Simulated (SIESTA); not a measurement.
Input and output of a self-consistent single point for Si (R-3m, 2 atoms in the cell) (SIESTA).

Computed with GGA PBEsol, numerical atomic orbitals DZP, PseudoDojo PBEsol standard norm-conserving potentials (rewritten from UPF to PSML) in SIESTA.

```xyz
2
Lattice="0.0000 2.7074 2.7074 2.7074 0.0000 2.7074 2.7074 2.7074 0.0000" Properties=species:S:1:pos:R:3 pbc="T T T"
Si     0.0289     0.0289     0.0289
Si     1.3537     1.3537     1.3537
```

Reference input (self-consistent single point, DFT, GGA PBEsol, numerical atomic orbitals DZP, PseudoDojo PBEsol standard norm-conserving potentials (rewritten from UPF to PSML)): XC.functional = GGA; XC.authors = PBEsol; potentials = PseudoDojo PBEsol standard; PAO.BasisSize = DZP; PAO.EnergyShift = 0.01 Ry; MeshCutoff = 300 Ry; kgrid.MonkhorstPack = 8 8 8; OccupationFunction = FD; ElectronicTemperature = 116.05 K; MaxSCFIterations = 150; SCF.Mixer.Method = Broyden; SCF.Mixer.Weight = 0.2. This run's input differs from it in these lines:

```diff
@@ -27,5 +27,5 @@
 %block kgrid.MonkhorstPack
-    8   0   0  0.0
-    0   8   0  0.0
-    0   0   8  0.0
+   14   0   0  0.0
+    0  14   0  0.0
+    0   0  14  0.0
 %endblock kgrid.MonkhorstPack
```

Log, with long lists cut:

```
        iscf     Eharris(eV)        E_KS(eV)     FreeEng(eV)     dDmax    Ef(eV) dHmax(eV)
   scf:    1     -229.170821     -230.012706     -230.012706  1.618913 -4.460758  0.303060
   scf:    2     -230.020181     -230.016496     -230.016496  0.007317 -4.390595  0.225701
   scf:    3     -230.025375     -230.021412     -230.021412  0.021957 -4.284226  0.002931
   scf:    4     -230.021423     -230.021418     -230.021418  0.000186 -4.284052  0.002561
   scf:    5     -230.021426     -230.021422     -230.021422  0.000219 -4.283833  0.001873
   [... 5 lines left out ...]
   scf:   11     -230.021427     -230.021427     -230.021427  0.000022 -4.283475  0.000202
   scf:   12     -230.021427     -230.021427     -230.021427  0.000015 -4.283483  0.000152
   scf:   13     -230.021427     -230.021427     -230.021427  0.000010 -4.283455  0.000117
   scf:   14     -230.021427     -230.021427     -230.021427  0.000008 -4.283405  0.000091
SCF Convergence by DM+H criterion
max |DM_out - DM_in|         :     0.0000076699
max |H_out - H_in|      (eV) :     0.0000912588
SCF cycle converged after 14 iterations

Using DM_out to compute the final energy and forces

siesta: E_KS(eV) =             -230.0214

siesta: E_KS - E_eggbox =      -230.0214

siesta: Atomic forces (eV/Ang):
     1   -0.443415   -0.443415   -0.443415
     2    0.443627    0.443627    0.443627
   Tot    0.000212    0.000212    0.000212
   Max    0.443627
   Res    0.443521    sqrt( Sum f_i^2 / 3N )
   Max    0.443627    constrained

Stress tensor Voigt[x,y,z,yz,xz,xy] (kbar):      -15.71      -15.71      -15.71      -13.87      -13.87      -13.87
(Free)E + p*V (eV/cell)     -229.6322
Target enthalpy (eV/cell)     -230.0214

siesta: Program's energy decomposition (eV):
siesta: FreeEng =      -230.021427

   [... lines left out ...]
siesta:    -0.009807   -0.008654   -0.008654
siesta:    -0.008654   -0.009807   -0.008654
siesta:    -0.008654   -0.008654   -0.009807

siesta: Cell volume =         39.688541 Ang**3

siesta: Pressure (static):
siesta:                Solid            Molecule  Units
siesta:           0.00010681         -0.00005444  Ry/Bohr**3
siesta:           0.00980677         -0.00499804  eV/Ang**3
siesta:          15.71218290         -8.00774433  kBar
```

The run converged in 14 iterations. Against the reference run the free energy goes down by 2.1 meV/atom, the pressure hardly changes (1.59 to 1.57 GPa), the largest force moves little (0.769 to 0.768 eV/Å) and the gap on the mesh goes from 0.318 to 0.257 eV.

The starting cell has typed, rounded lattice constants, without a prior relaxation at this level. Its lattice was rescaled by up to half a per cent. One atom was moved a little off its site on purpose. Values carry the incompleteness of an atom-centred basis.

Cost on one core of a shared machine: roughly 80 s.
